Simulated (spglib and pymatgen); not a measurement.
Simulated powder pattern, Cu Kα1, λ = 1.54056 Å (kinematic, ideal powder, no thermal factors, no anomalous dispersion; the 14 strongest lines at most, above 1 %, up to 2θ = 90°):

```tsv
2θ (°)	I/Imax (%)
11.49	21
14.48	24
28.81	16
34.95	14
35.64	100
36.25	11
37.64	19
43.10	28
44.43	17
45.84	17
46.40	11
46.71	15
63.62	12
74.15	12
```

Problem. Pick the candidate that matches the pattern.
A) Ho3Ga8Ir3, Immm (No. 71), a = 4.1943 Å, b = 9.9037 Å, c = 12.2251 Å, α = β = γ = 90.00°
B) HoInIr, P-62m (No. 189), a = b = 7.4245 Å, c = 3.9558 Å, α = β = 90.00°, γ = 120.00°
C) Sr3(GaIr)4, I-43m (No. 217), a = b = c = 7.7595 Å, α = β = γ = 90.00°
D) HoGeIr, Pnma (No. 62), a = 6.8312 Å, b = 4.2736 Å, c = 7.5636 Å, α = β = γ = 90.00°

Solution. A, Ho3Ga8Ir3, Immm (No. 71), a = 4.1943 Å, b = 9.9037 Å, c = 12.2251 Å, α = β = γ = 90.00°

Other candidates: HoGeIr, DFT-relaxed, Materials Project mp-21073; HoInIr, DFT-relaxed, Materials Project mp-13525; Sr3(GaIr)4, DFT-relaxed, Materials Project mp-1095369.

Structure: Materials Project mp-1104277, relaxed with DFT. Worked out with spglib and pymatgen to 0.01 Å.
